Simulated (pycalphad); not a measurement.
## Effect of Li content in Al-Li

Source of the numbers: pycalphad with the COST 507 light-alloy database (1999); pressure 1 atm. The database dates from 1999; later assessments differ in places, in temperatures and in the compounds included. Amounts are mole fractions of atoms.

Question: One of these alloys has its liquidus at 968 K, its solidus at 869 K, and holds ALLI 0.91, fcc 0.09 at 650 K. Which?
A) Al-43Li (at.%)
B) Al-64.5Li (at.%)
C) Al-10.75Li (at.%)
D) Al-32.25Li (at.%)
E) Al-21.5Li (at.%)
F) Al-86Li (at.%)

Answer: A, Al-43Li (at.%). The others: Al-10.75Li (at.%), liquidus 924, solidus 906; Al-21.5Li (at.%), liquidus 890, solidus 869; Al-32.25Li (at.%), liquidus 917, solidus 869; Al-64.5Li (at.%), liquidus 928, solidus 608; Al-86Li (at.%), liquidus 687, solidus 448

Database names, with the compositions (at.%) that they take in these runs: ALLI: Li 46-55 Al 45-54.
